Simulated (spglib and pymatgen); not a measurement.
Space group Im-3m (No. 229); a = 7.7441 Å, b = 7.7441 Å, c = 7.7441 Å, α = 90.00°, β = 90.00°, γ = 90.00°

```
atom  site  symmetry       x       y       z
----  ----  --------  ------  ------  ------
Cu      6b    4/mm.m  0.0000  0.0000  0.5000
Sb      2a      m-3m  0.0000  0.0000  0.0000
F      12d     -4m.2  0.0000  0.2500  0.5000
F      12e      4m.m  0.0000  0.0000  0.2430
```

Task: List all atoms of the conventional cell.

Result: 32 atoms, in fractional coordinates:

```csv
atom,x,y,z
Cu,0.0000,0.0000,0.5000
Cu,0.0000,0.5000,0.0000
Cu,0.0000,0.5000,0.5000
Cu,0.5000,0.0000,0.0000
Cu,0.5000,0.0000,0.5000
Cu,0.5000,0.5000,0.0000
Sb,0.0000,0.0000,0.0000
Sb,0.5000,0.5000,0.5000
F,0.0000,0.2500,0.5000
F,0.0000,0.5000,0.2500
F,0.0000,0.5000,0.7500
F,0.0000,0.7500,0.5000
F,0.2500,0.0000,0.5000
F,0.2500,0.5000,0.0000
F,0.5000,0.0000,0.2500
F,0.5000,0.0000,0.7500
F,0.5000,0.2500,0.0000
F,0.5000,0.7500,0.0000
F,0.7500,0.0000,0.5000
F,0.7500,0.5000,0.0000
F,0.0000,0.0000,0.2430
F,0.0000,0.0000,0.7570
F,0.0000,0.2430,0.0000
F,0.0000,0.7570,0.0000
F,0.2430,0.0000,0.0000
F,0.2570,0.5000,0.5000
F,0.5000,0.2570,0.5000
F,0.5000,0.5000,0.2570
F,0.5000,0.5000,0.7430
F,0.5000,0.7430,0.5000
F,0.7430,0.5000,0.5000
F,0.7570,0.0000,0.0000
```

Structure: Materials Project mp-1232290, relaxed with DFT. Analysis: spglib and pymatgen, 0.01 Å.
